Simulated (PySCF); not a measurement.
Gas-phase reaction: CuCl + HCl ⇌ CuH + Cl2

Computed with PySCF and rigid-rotor harmonic-oscillator thermochemistry at 1 bar. † marks an energy on the PBE0/def2-TZVP geometry and frequencies; other levels use their own. MP2 freezes the core. 6-31G* has spherical d functions here. All species are closed-shell singlets. B3LYP is the form with VWN-RPA correlation. Cu: all electrons, no relativistic terms. MP2 isn't extrapolated to the basis-set limit.

```
level              ΔH°(298 K), kJ
-----------------  --------------
B3LYP/6-31G*                  315
B3LYP/def2-TZVP†              272
BLYP/def2-TZVP†               248
HF/def2-TZVP†                 350
M06-2X/def2-TZVP†             ___
MP2/def2-TZVPP†               ___
PBE/def2-SVP                  274
PBE0/def2-QZVP†               ___
PBE0/def2-SVP†                ___
PBE0/def2-TZVP                284
```

Problem. Fill in the missing entries.

Solution. 
- M06-2X/def2-TZVP†, ΔH°(298 K), kJ: 306
- MP2/def2-TZVPP†, ΔH°(298 K), kJ: 309
- PBE0/def2-QZVP†, ΔH°(298 K), kJ: 290
- PBE0/def2-SVP†, ΔH°(298 K), kJ: 310
